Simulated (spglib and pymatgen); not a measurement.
# ErNiGe₂ in Cmcm

Space group Cmcm (No. 63); a = 4.075 Å, b = 16.686 Å, c = 4.187 Å, α = β = γ = 90.00°

```
atom  site  symmetry       x       y       z
----  ----  --------  ------  ------  ------
Er      4c       m2m  0.0000  0.1083  0.2500
Ni      4c       m2m  0.0000  0.3221  0.2500
Ge      4c       m2m  0.0000  0.4593  0.2500
Ge      4c       m2m  0.0000  0.7474  0.2500
```

The cell is strained by +2 % along [100]; perpendicular directions and fractional coordinates are kept.

**Question.** What space group results, and how do the sites split?

**Answer.** Orthorhombic, point group mmm (order 8, from 8), Pearson symbol oS16. Sites in one of the equivalent settings:

Space group Cmcm (No. 63); a = 4.1563 Å, b = 16.6857 Å, c = 4.1871 Å, α = β = γ = 90.00°

```tsv
atom	site	symmetry	x	y	z
Er	4c	m2m	0.0000	0.1083	0.2500
Ni	4c	m2m	0.0000	0.3221	0.2500
Ge	4c	m2m	0.0000	0.4593	0.2500
Ge	4c	m2m	0.0000	0.7474	0.2500
```

Structure: Materials Project mp-1078651, relaxed with DFT. (spglib and pymatgen; tolerance 0.01 Å.)
